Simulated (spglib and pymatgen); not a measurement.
CsGa3 in I-4m2

Space group I-4m2 (No. 119); a = 6.404 Å, b = 6.404 Å, c = 15.256 Å, α = 90.00°, β = 90.00°, γ = 90.00°

| atom | site | symmetry | x | y | z |
|---|---|---|---|---|---|
| Cs | 2a | -4m2 | 0.0000 | 0.0000 | 0.0000 |
| Cs | 4f | 2mm. | 0.5000 | 0.0000 | 0.1278 |
| Ga | 8i | .m. | 0.0000 | 0.2095 | 0.2252 |
| Ga | 8i | .m. | 0.0000 | 0.3077 | 0.3891 |
| Ga | 2b | -4m2 | 0.0000 | 0.0000 | 0.5000 |

Q: What layers does a cut along (110) meet, and what is the surface unit cell?

A: Surface mesh 8.871 Å × 8.871 Å, angle 118.6°, area 69.08 Å². The stacking repeats (up to a lateral shift) every 4.528 Å. Layers (atoms within 0.1 Å grouped), per mesh:

| layer | height (Å) | atoms | gap to next (Å) |
|---|---|---|---|
| 1 | 0.00 | Cs Ga | 0.95 |
| 2 | 0.95 | Ga2 | 0.44 |
| 3 | 1.39 | Ga2 | 0.87 |
| 4 | 2.26 | Cs2 | 0.87 |
| 5 | 3.14 | Ga2 | 0.44 |
| 6 | 3.58 | Ga2 | 0.95 |

Structure: Materials Project mp-574338, relaxed with DFT. Worked out with spglib and pymatgen to 0.01 Å.
